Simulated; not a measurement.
Output of an unnamed-code run (abridged):

```
WARN dft: RAYON_NUM_THREADS=1 ignored (pool sized by the plan → 1); use --threads N
Pseudopotentials: kind: paw
Pseudopotential: Li, paw, valence charge 3
Pseudopotential: Mg, paw, valence charge 10
Crystal: 4 atoms, lattice volume = 83.812 Å³
Basis set: ecut = 420 eV, 1617 PW (Γ), exchange–correlation on 80×80×72 points (8 copies of the dense FFT grid, shifted against one another)
Bands: 17, of which v1, the nominal top of the filled ones, is band 13 counted from 1 (12 counted from 0)
Symmetry: 1 space group operations
Space group: P1 (ITA 1), of the structure as read, at distance tolerance 4.4e-5 Å
k-points: 99 of 196 (time reversal used)
PAW frozen core: Mg, regenerated for the run's functional, and the local potential with it
Initial density: superposition of atomic densities (chi_scale 0.1, normalization cell, long waves kept (reshape's long-wave potential 0.00 eV rms))
Initial wavefunctions: pseudopotential atomic-orbital guess
Eigensolver: davidson
Functional: x = pbesol(κ = 0.804, μ = 0.12345679012345678), c = pbesol(β = 0.046)
SCF iter   1: F=—  HF=-4230.535981 eV  |F-HF|=—  |Δ(HF+E_count)|=         —  Δρ=1.67e-2  dr2=7.97e-1  ethr=3.10e-3  ⟨swp⟩=4.6  Hψ=7436  notcnv=0
all-band conjugate gradients solve this SCF's bands
preconditioner: auto → Kerker (q_TF=auto, 2.245 Å⁻¹)
SCF iter   2: F=—  HF=-4230.374510 eV  |F-HF|=—  |Δ(HF+E_count)|=   1.61e-1  Δρ=1.15e-2  dr2=3.87e-1  ethr=3.06e-3  ⟨swp⟩=2.0  Hψ=2769  notcnv=0
SCF iter   3: F=—  HF=-4230.231519 eV  |F-HF|=—  |Δ(HF+E_count)|=   1.43e-1  Δρ=2.05e-3  dr2=9.48e-3  ethr=1.49e-3  ⟨swp⟩=2.1  Hψ=2355  notcnv=0
SCF iter   4: F=—  HF=-4230.228638 eV  |F-HF|=—  |Δ(HF+E_count)|=   2.88e-3  Δρ=6.38e-4  dr2=4.67e-4  ethr=3.65e-5  ⟨swp⟩=1.9  Hψ=2163  notcnv=0
SCF iter   5: F=—  HF=-4230.228663 eV  |F-HF|=—  |Δ(HF+E_count)|=   2.57e-5  Δρ=1.47e-4  dr2=3.12e-5  ethr=1.79e-6  ⟨swp⟩=1.6  Hψ=2511  notcnv=0
SCF iter   6: F=—  HF=-4230.228655 eV  |F-HF|=—  |Δ(HF+E_count)|=   8.62e-6  Δρ=2.17e-5  dr2=7.74e-7  ethr=1.20e-7  ⟨swp⟩=2.0  Hψ=2697  notcnv=0
SCF iter   7: F=-4230.228655 eV  HF=-4230.228655 eV  |F-HF|=3.30e-8  |Δ(HF+E_count)|=   1.73e-7  Δρ=6.13e-6  dr2=6.70e-8  ethr=3.85e-10  ⟨swp⟩=6.4  Hψ=7940  notcnv=0
SCF 1 converged in 7 iterations: F = -4230.228655 eV  dr2 = 6.70e-8
SCF converged after 7 iterations
Free energy (F): -4230.228655 eV
Harris-Foulkes:  -4230.228655 eV  (|F-HF|=3.30e-8)
Internal energy: -4230.101182 eV  (E = F + TS)
E sigma→0 (E₀):  -4230.164918 eV
Entropy (-TS):   -0.127473 eV (-31.868 meV/atom)
Fermi energy:    3.486044 eV
--- Per-component energies (eV) ---
  E_band       = -916.897903
  E_kinetic    = 169.937133
  E_local      = -4013.863043  (includes V_loc(G=0)·N_el)
  E_nonlocal   = 352.974022
  E_hartree    = 1390.099006
  E_xc         = -67.743964
  E_vxc        = -87.813272  (∫ρ·V_xc dr)
  E_paw        = -625.343388  (= ΣΔE_a)
  E_vpaw       = -118.329445  (= ΣTr[D̂ρ^β])
  E_aug_tail   = 0.000220  (compensation charges beyond the density's cutoff)
  E_ewald      = -1436.278894
  E_core_change = 0.117725  (= ΣΔE_core)
  E_smearing   = -0.127473  (= −TS)
  E_closure    = 0.000000  (closes the sum)
  Σ components = -4230.228655   (vs F -4230.228655, Δ=0.00e0)
--- Forces (eV/Å), atoms counted from 1 ---
  atom   1  Li     0.22211517     0.04757689    -0.19976799
  atom   2  Li     0.09252127    -0.06137176     0.02070575
  atom   3  Mg    -0.24654783     0.03860506    -0.07551206
  atom   4  Mg    -0.06810390    -0.02481043     0.25458751
  max |Σ_I F_I| component: 1.53e-5 eV/Å
--- Stress (GPa, compression-positive) ---
       -0.305750      -0.186349       0.016405
       -0.186349       1.055955       0.098936
        0.016405       0.098936      -0.517471
  P = ⅓ Tr σ = 0.0776 GPa (0.776 kbar)
  The stress holds the Pulay correction. Without it, at fixed plane waves, as pw.x and ABINIT print it: P = 0.0742 GPa
--- Band table (eV; the first three rows and the last of 99) ---
  k-point 0: bands = ["-72.0396", "-72.0139", "-42.2661", "-42.2162", "-38.9861", "-38.9850", "-38.9674", "-38.9621", "-38.9493", "-38.9387", "-2.1657", "2.4788", "3.1939", "3.3676", "3.5711", "5.3504", "5.6785"]
  k-point 1: bands = ["-72.0395", "-72.0139", "-42.2660", "-42.2163", "-38.9853", "-38.9838", "-38.9674", "-38.9621", "-38.9513", "-38.9386", "-1.8246", "0.9841", "2.5754", "2.8114", "5.1176", "6.5484", "7.6050"]
  k-point 2: bands = ["-72.0395", "-72.0139", "-42.2659", "-42.2165", "-38.9851", "-38.9816", "-38.9675", "-38.9620", "-38.9537", "-38.9386", "-1.0619", "-0.4036", "2.3401", "2.4543", "7.1501", "7.2789", "8.9927"]
  k-point 98: bands = ["-72.0380", "-72.0125", "-42.2603", "-42.2109", "-38.9914", "-38.9829", "-38.9805", "-38.9603", "-38.9596", "-38.9516", "1.7987", "2.0320", "2.7611", "3.5820", "6.6247", "6.6955", "7.5452"]
```

The structure:

```xyz
4
Lattice="5.6971 -1.5441 0.0000 5.6971 1.5441 0.0000 -2.4463 0.0000 4.7638" Properties=species:S:1:pos:R:3 pbc="T T T"
Li     2.4749    -0.0511     3.4172
Li     6.3706     0.0543     1.3802
Mg    -0.4755    -0.0063     3.8044
Mg     9.5256     0.0030     0.9259
```

**Question.** What input produced this log?

**Answer.** Other spellings and defaults could give the same log, and not every line can be read from it. The input that was run (DFT, PBEsol, plane waves, PAW files made with PBE):

Input for the unnamed code:
```yaml
# LiMg
crystal:
  lattice:
    - [5.697075, -1.544090, 0.000000]
    - [5.697075, 1.544090, 0.000000]
    - [-2.446326, 0.000000, 4.763797]
  atoms:
    - { symbol: Li, position: [0.387753, 0.354685, 0.717320] }
    - { symbol: Li, position: [0.603720, 0.638912, 0.289722] }
    - { symbol: Mg, position: [0.131777, 0.127682, 0.798598] }
    - { symbol: Mg, position: [0.876751, 0.878721, 0.194360] }
basis:
  ecutwfc: 420.0 eV
kpoints:
  mp_grid:
    grid: [7, 7, 4]
hamiltonian:
  xc: pbesol
  pseudopotentials:
    paw: { folder: ./paw }
    kind: paw
scf:
  occupations:
    method: fermi_dirac
    width: 0.136 eV
output:
  forces: true
  eigenvalues: true
  stress: true
```

The starting cell comes from a database of computed structures (which also holds hypothetical and non-ambient phases and stackings), without a prior relaxation at this level. Its atoms were displaced at random from the sites of space group no. 12. The unnamed code's pressure includes its estimate of the finite-basis (Pulay) stress.

The unnamed code is a quantum-chemistry and plane-wave program.
